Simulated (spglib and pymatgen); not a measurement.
Simulated powder pattern, Cu Kα, λ = 1.54184 Å (kinematic, ideal powder, no thermal factors, no anomalous dispersion; the 14 strongest lines at most, above 1 %, up to 2θ = 90°):

```json
[
 {"2θ (°)": "17.43", "I/Imax (%)": "19"},
 {"2θ (°)": "25.59", "I/Imax (%)": "30"},
 {"2θ (°)": "26.99", "I/Imax (%)": "27"},
 {"2θ (°)": "27.00", "I/Imax (%)": "100"},
 {"2θ (°)": "27.28", "I/Imax (%)": "49"},
 {"2θ (°)": "28.44", "I/Imax (%)": "66"},
 {"2θ (°)": "29.54", "I/Imax (%)": "41"},
 {"2θ (°)": "32.97", "I/Imax (%)": "28"},
 {"2θ (°)": "33.70", "I/Imax (%)": "28"},
 {"2θ (°)": "36.66", "I/Imax (%)": "25"},
 {"2θ (°)": "38.18", "I/Imax (%)": "23"},
 {"2θ (°)": "47.89", "I/Imax (%)": "39"},
 {"2θ (°)": "51.15", "I/Imax (%)": "35"},
 {"2θ (°)": "54.54", "I/Imax (%)": "23"}
]
```

Problem. To which candidate does the pattern belong?
(A) NaAlBr4, Pnma (No. 62), a = 13.8099 Å, b = 7.5219 Å, c = 7.5243 Å, α = β = γ = 90.00°
(B) Na3DyBr6, P2₁/c (No. 14), a = 7.1917 Å, b = 7.6747 Å, c = 12.8111 Å, α = γ = 90.00°, β = 123.33°
(C) Na3GdBr6, P2₁/c (No. 14), a = 7.1996 Å, b = 7.7029 Å, c = 12.8324 Å, α = γ = 90.00°, β = 122.91°
(D) Na3TbBr6, P2₁/c (No. 14), a = 7.1527 Å, b = 7.6905 Å, c = 12.8248 Å, α = γ = 90.00°, β = 122.98°

Solution. A, NaAlBr4, Pnma (No. 62), a = 13.8099 Å, b = 7.5219 Å, c = 7.5243 Å, α = β = γ = 90.00°

Other candidates: Na3GdBr6, DFT-relaxed, Materials Project mp-619747; Na3TbBr6, DFT-relaxed, Materials Project mp-1210309; Na3DyBr6, DFT-relaxed, Materials Project mp-1210536.

Structure: Materials Project mp-1210155, relaxed with DFT. Analysis: spglib and pymatgen, 0.01 Å.
